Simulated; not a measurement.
Band structure of RbPdF3 (Pm-3m, 5 atoms in the cell).

```xyz
5
Lattice="4.3457 0.0000 0.0000 0.0000 4.3457 0.0000 0.0000 0.0000 4.3457" Properties=species:S:1:pos:R:3 pbc="T T T"
Rb     2.1728     2.1728     2.1728
Pd     0.0000     0.0000     0.0000
F      0.0000     2.1728     0.0000
F      2.1728     0.0000     0.0000
F      0.0000     0.0000     2.1728
```

Computed with LDA (PW92), PAW files made with PBE (plane waves).

Settings: basis.ecutwfc = 30.9 Ry; kpoints.mp_grid.grid = 10 10 10; hamiltonian.xc = lda; hamiltonian.pseudopotentials = {kind: paw} (the program's default PAW files); scf.occupations.method = fermi_dirac; scf.occupations.width = 0.0073 Ry; kpoints.band_path.npoints = 8.

The starting cell comes from a database of computed structures (which also holds hypothetical and non-ambient phases and stackings), without a prior relaxation at this level. Spin polarisation is off.

Levels in eV from the Fermi level, bands 21 to 28:
| point | 21 | 22 | 23 | 24 | 25 | 26 | 27 | 28 |
|---|---|---|---|---|---|---|---|---|
| Γ | -1.87 | -1.87 | -1.87 | -1.36 | -1.36 | 2.61 | 6.44 | 6.44 |
| X | -1.85 | -1.35 | -1.07 | -1.07 | 0.07 | 5.62 | 5.69 | 7.27 |
| M | -1.07 | -1.07 | -0.75 | -0.70 | 1.40 | 6.20 | 7.57 | 8.17 |
| R | -0.67 | -0.67 | -0.67 | 1.40 | 1.40 | 6.37 | 6.37 | 6.37 |

Bands cross the Fermi level along this path, so the cell is metallic at this level.

Keys are those of the program.
